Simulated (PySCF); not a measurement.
Gas-phase reaction: Si(NH2)4 + 3 Si ⇌ 4 N + 4 SiH2

Energies from PySCF, thermal terms from the rigid-rotor harmonic-oscillator model, ideal gas at 1 bar. † marks an energy on the PBE0/def2-TZVP geometry and frequencies; other levels use their own. MP2 and CCSD(T) freeze the core. 6-31G* has spherical d functions here. Open shells (unrestricted): Si (multiplicity 3, electronic degeneracy 9), N (multiplicity 4); the rest are closed-shell singlets. Spin-orbit splitting is ignored; it lowers the true energy and changes the entropy of Si. B3LYP is the form with VWN-RPA correlation. Si(NH2)4: computed as isolated molecules; such fragments, hydroxides, amides, oligomers or adducts are transient or little studied in the gas. MP2 isn't extrapolated to the basis-set limit; its ΔH°(298 K) is 1853.0 kJ in def2-SVP and 2028.4 kJ in def2-TZVPP. CCSD(T) isn't extrapolated to the basis-set limit. The harmonic model lacks anharmonicity and excited electronic states, which grow with temperature; levels with a mode under 35 cm⁻¹ are left out. Internal rotation in Si(NH2)4 is treated as a harmonic vibration of one conformer, which makes the entropy rough.

ΔH° and ΔS° at 298 K: B3LYP/def2-TZVP† 1938 kJ, 601 J/K; CCSD(T)/def2-SVP† 1701 kJ, 601 J/K; HF/6-31G* 1026 kJ, 606 J/K; MP2/def2-TZVPP† 2028 kJ, 601 J/K; r2SCAN/def2-TZVP† 1987 kJ, 601 J/K.

**Question.** With the heat capacities included, give log10 K (1 bar) at 800, 1200, 1400, 1600, 2000 K from B3LYP/def2-TZVP†, CCSD(T)/def2-SVP†, HF/6-31G*, MP2/def2-TZVPP†, r2SCAN/def2-TZVP†.

**Answer.** 
| T (K) | B3LYP/def2-TZVP† | CCSD(T)/def2-SVP† | HF/6-31G* | MP2/def2-TZVPP† | r2SCAN/def2-TZVP† |
|---|---|---|---|---|---|
| 800 | -95.1 | -79.6 | -35.2 | -101.0 | -98.3 |
| 1200 | -53.0 | -42.6 | -12.9 | -56.9 | -55.1 |
| 1400 | -41.0 | -32.1 | -6.6 | -44.3 | -42.8 |
| 1600 | -32.0 | -24.3 | -1.9 | -34.9 | -33.6 |
| 2000 | -19.5 | -13.3 | 4.7 | -21.8 | -20.8 |
